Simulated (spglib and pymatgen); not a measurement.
**NdCoSb₃: one structure**

Given:

```yaml
crystal:
  lattice:
    - [12.75695, 0.00000, 0.00000]
    - [0.00000, 6.20255, 0.00000]
    - [0.00000, 0.00000, 12.14786]
  atoms:
    - { symbol: Nd, position: [0.30310, 0.22210, 0.25000] }
    - { symbol: Nd, position: [0.69690, 0.77790, 0.75000] }
    - { symbol: Nd, position: [0.30310, 0.27790, 0.75000] }
    - { symbol: Nd, position: [0.69690, 0.72210, 0.25000] }
    - { symbol: Nd, position: [0.70050, 0.25000, 0.00000] }
    - { symbol: Nd, position: [0.29950, 0.75000, 0.00000] }
    - { symbol: Nd, position: [0.29950, 0.75000, 0.50000] }
    - { symbol: Nd, position: [0.70050, 0.25000, 0.50000] }
    - { symbol: Co, position: [0.09810, 0.03840, 0.86390] }
    - { symbol: Co, position: [0.90190, 0.96160, 0.13610] }
    - { symbol: Co, position: [0.90190, 0.96160, 0.36390] }
    - { symbol: Co, position: [0.09810, 0.03840, 0.63610] }
    - { symbol: Co, position: [0.09810, 0.46160, 0.13610] }
    - { symbol: Co, position: [0.90190, 0.53840, 0.86390] }
    - { symbol: Co, position: [0.90190, 0.53840, 0.63610] }
    - { symbol: Co, position: [0.09810, 0.46160, 0.36390] }
    - { symbol: Sb, position: [0.78600, 0.23060, 0.25000] }
    - { symbol: Sb, position: [0.21400, 0.76940, 0.75000] }
    - { symbol: Sb, position: [0.78600, 0.26940, 0.75000] }
    - { symbol: Sb, position: [0.21400, 0.73060, 0.25000] }
    - { symbol: Sb, position: [0.94460, 0.61430, 0.25000] }
    - { symbol: Sb, position: [0.05540, 0.38570, 0.75000] }
    - { symbol: Sb, position: [0.94460, 0.88570, 0.75000] }
    - { symbol: Sb, position: [0.05540, 0.11430, 0.25000] }
    - { symbol: Sb, position: [0.21940, 0.25000, 0.00000] }
    - { symbol: Sb, position: [0.78060, 0.75000, 0.00000] }
    - { symbol: Sb, position: [0.78060, 0.75000, 0.50000] }
    - { symbol: Sb, position: [0.21940, 0.25000, 0.50000] }
    - { symbol: Sb, position: [0.02780, 0.75000, 0.00000] }
    - { symbol: Sb, position: [0.97220, 0.25000, 0.00000] }
    - { symbol: Sb, position: [0.97220, 0.25000, 0.50000] }
    - { symbol: Sb, position: [0.02780, 0.75000, 0.50000] }
    - { symbol: Sb, position: [0.50270, 0.98510, 0.12430] }
    - { symbol: Sb, position: [0.49730, 0.01490, 0.87570] }
    - { symbol: Sb, position: [0.49730, 0.01490, 0.62430] }
    - { symbol: Sb, position: [0.50270, 0.98510, 0.37570] }
    - { symbol: Sb, position: [0.50270, 0.51490, 0.87570] }
    - { symbol: Sb, position: [0.49730, 0.48510, 0.12430] }
    - { symbol: Sb, position: [0.49730, 0.48510, 0.37570] }
    - { symbol: Sb, position: [0.50270, 0.51490, 0.62430] }
```

Task: Determine the space group and list the independent atoms.

Result: Orthorhombic, point group mmm, Pearson symbol oP40; the primitive cell holds 40 atoms. Sites, in one of the equivalent choices of origin:

Space group Pbcm (No. 57); a = 12.757 Å, b = 6.203 Å, c = 12.148 Å, α = 90.00°, β = 90.00°, γ = 90.00°

| atom | site | symmetry | x | y | z |
|---|---|---|---|---|---|
| Nd | 4d | ..m | 0.3031 | 0.2221 | 0.2500 |
| Nd | 4c | 2.. | 0.7005 | 0.2500 | 0.0000 |
| Co | 8e | 1 | 0.0981 | 0.4616 | 0.1361 |
| Sb | 4d | ..m | 0.2140 | 0.7306 | 0.2500 |
| Sb | 4d | ..m | 0.0554 | 0.1143 | 0.2500 |
| Sb | 4c | 2.. | 0.2194 | 0.2500 | 0.0000 |
| Sb | 4c | 2.. | 0.0278 | 0.7500 | 0.0000 |
| Sb | 8e | 1 | 0.4973 | 0.4851 | 0.1243 |

Structure: Materials Project mp-570956, relaxed with DFT. (spglib and pymatgen; tolerance 0.01 Å.)
